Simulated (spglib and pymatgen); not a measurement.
Space group P-1 (No. 2); a = 5.6718 Å, b = 5.8192 Å, c = 7.5447 Å, α = 104.13°, β = 102.02°, γ = 107.20°

| atom | site | symmetry | x | y | z |
|---|---|---|---|---|---|
| Ca | 2i | 1 | 0.8424 | 0.1767 | 0.2218 |
| Zr | 1h | -1 | 0.5000 | 0.5000 | 0.5000 |
| Zr | 1e | -1 | 0.5000 | 0.5000 | 0.0000 |
| Ge | 2i | 1 | 0.1837 | 0.8245 | 0.2505 |
| O | 2i | 1 | 0.5981 | 0.4242 | 0.2503 |
| O | 2i | 1 | 0.1070 | 0.2463 | 0.9342 |
| O | 2i | 1 | 0.2207 | 0.1234 | 0.4043 |
| O | 2i | 1 | 0.1850 | 0.6067 | 0.3780 |
| O | 2i | 1 | 0.4208 | 0.8346 | 0.1271 |

Do the factor-group analysis of the Γ-point phonons.

Point group -1, 16 atoms in the primitive cell, 48 modes. Γ = 21Ag + 27Au. Acoustic: 3Au. IR active: 24Au. Raman active: 21Ag. Silent: none. (Labels as in phonopy's character tables, standard setting.)

Can this crystal be polar, piezoelectric or chiral, and how many independent tensor components has it?


- Point group = -1
- Centre of inversion = yes
- Chiral (Sohncke) group = no
- Spontaneous polarisation = forbidden
- Dielectric tensor = 6 independent; non-zero ε11, ε22, ε33, ε23, ε13, ε12
- Piezoelectric tensor = all zero
- Elastic tensor = 21 independent; non-zero C11, C12, C13, C14, C15, C16, C22, C23, C24, C25, C26, C33, C34, C35, C36, C44, C45, C46, C55, C56, C66

(Cartesian frame: a along x, b in the xy plane; Voigt indices.)

Structure: Materials Project mp-644295, relaxed with DFT. Worked out with spglib and pymatgen to 0.01 Å.
